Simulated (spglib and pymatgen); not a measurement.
# Lu(FeSi)2: one structure

This cell was written in a non-standard basis with a shifted origin.

```cif
data_Fe2LuSi2
_chemical_formula_sum 'Fe2 Lu1 Si2'
_space_group_name_H-M_alt 'P 1'
_space_group_IT_number 1
_cell_length_a 5.57071
_cell_length_b 5.57071
_cell_length_c 5.43204
_cell_angle_alpha 119.180
_cell_angle_beta 90.000
_cell_angle_gamma 40.333
loop_
_space_group_symop_operation_xyz
  'x, y, z'
loop_
_atom_site_label
_atom_site_type_symbol
_atom_site_fract_x
_atom_site_fract_y
_atom_site_fract_z
_atom_site_occupancy
Fe1 Fe 0.35118 0.84372 0.95079 1
Fe2 Fe 0.35118 0.84372 0.45079 1
Lu1 Lu 0.85118 0.84372 0.20079 1
Si1 Si 0.85118 0.09604 0.82695 1
Si2 Si 0.85118 0.59140 0.57463 1
```

Problem. What is the symmetry of this crystal? Give space group, standard cell and sites.

Solution. Tetragonal, point group 4/mmm, Pearson symbol tI10; the primitive cell holds 5 atoms. Sites, in one of the equivalent choices of origin:

Space group I4/mmm (No. 139); a = 3.841 Å, b = 3.841 Å, c = 9.727 Å, α = 90.00°, β = 90.00°, γ = 90.00°

```
atom  site  symmetry       x       y       z
----  ----  --------  ------  ------  ------
Lu      2a     4/mmm  0.0000  0.0000  0.0000
Fe      4d      -4m2  0.0000  0.5000  0.2500
Si      4e       4mm  0.0000  0.0000  0.3738
```

Structure: Materials Project mp-571098, relaxed with DFT. Worked out with spglib and pymatgen to 0.01 Å.
